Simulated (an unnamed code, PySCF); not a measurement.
Gas-phase reaction in SMILES: CO[SiH2]OC + H+ -> CO[SiH2][OH+]C
Geometries: B3LYP-D3(BJ)/def2-TZVP minima from the unnamed code, one conformer each, not searched for the lowest. Frequencies are from the unnamed code or PySCF.

Wanted: proton affinity (0 K, with B3LYP-D3(BJ) harmonic zero-point energies), positive where the reaction releases energy, in kcal/mol. Cores are frozen in the correlated levels unless marked. No spin-orbit coupling. Non-relativistic. CBS marks a two-point X^-3 extrapolation of the correlation energy; Hartree-Fock from the larger set. The bracket is a focal-point correction in the basis named.

```csv
level,program,proton affinity (kcal/mol)
HF/6-31G*,unnamed code,193.5
HF/cc-pV(T+d)Z,unnamed code,195.7
```

Task: What does RI-MP2/CBS(cc-pV(T+d)Z,cc-pV(Q+d)Z)+[CCSD(T)-MP2]/cc-pV(T+d)Z (unnamed code) give?

Result: 190.1 kcal/mol
